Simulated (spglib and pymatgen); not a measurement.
# Mn3Nb6O11: one structure

A powder of Mn₃Nb₆O₁₁ is trigonal.

Simulated powder pattern, Cu Kα, λ = 1.54184 Å (kinematic, ideal powder, no thermal factors, no anomalous dispersion; the 18 strongest lines at most, above 1 %, up to 2θ = 90°):

```json
[
 {"2θ (°)": "11.55", "I/Imax (%)": "45"},
 {"2θ (°)": "16.72", "I/Imax (%)": "38"},
 {"2θ (°)": "20.37", "I/Imax (%)": "23"},
 {"2θ (°)": "28.76", "I/Imax (%)": "47"},
 {"2θ (°)": "31.48", "I/Imax (%)": "66"},
 {"2θ (°)": "33.82", "I/Imax (%)": "30"},
 {"2θ (°)": "35.16", "I/Imax (%)": "22"},
 {"2θ (°)": "35.85", "I/Imax (%)": "68"},
 {"2θ (°)": "37.62", "I/Imax (%)": "14"},
 {"2θ (°)": "39.17", "I/Imax (%)": "18"},
 {"2θ (°)": "41.43", "I/Imax (%)": "100"},
 {"2θ (°)": "49.58", "I/Imax (%)": "28"},
 {"2θ (°)": "51.48", "I/Imax (%)": "34"},
 {"2θ (°)": "53.20", "I/Imax (%)": "18"},
 {"2θ (°)": "59.57", "I/Imax (%)": "42"},
 {"2θ (°)": "60.50", "I/Imax (%)": "43"},
 {"2θ (°)": "71.94", "I/Imax (%)": "16"},
 {"2θ (°)": "75.99", "I/Imax (%)": "13"}
]
```

Problem. Assign Miller indices and find the cell.

Solution. Centring P, a = 6.121 Å, b = 6.121 Å, c = 7.658 Å, α = 90.00°, β = 90.00°, γ = 120.00°. Lines: 11.55° (0001), 16.72° (1 0 -1 0), 20.37° (1 0 -1 1)+(0 1 -1 1), 28.76° (0 1 -1 2)+(1 0 -1 2), 31.48° (1 1 -2 1), 33.82° (2 0 -2 0), 35.16° (0003), 35.85° (0 2 -2 1)+(2 0 -2 1), 37.62° (1 1 -2 2), 39.17° (1 0 -1 3)+(0 1 -1 3), 41.43° (2 0 -2 2)+(0 2 -2 2), 49.58° (2 0 -2 3)+(0 2 -2 3), 51.48° (2 1 -3 2)+(1 2 -3 2), 53.20° (0 3 -3 1)+(3 0 -3 1), 59.57° (0 2 -2 4)+(2 0 -2 4), 60.50° (2 2 -4 0), 71.94° (2 2 -4 3), 75.99° (0 4 -4 2)+(4 0 -4 2). The structure behind the pattern has space group P-3m1 (No. 164); the lines alone need not fix it.

Structure: Materials Project mp-31908, relaxed with DFT. By spglib and pymatgen, symprec 0.01 Å.
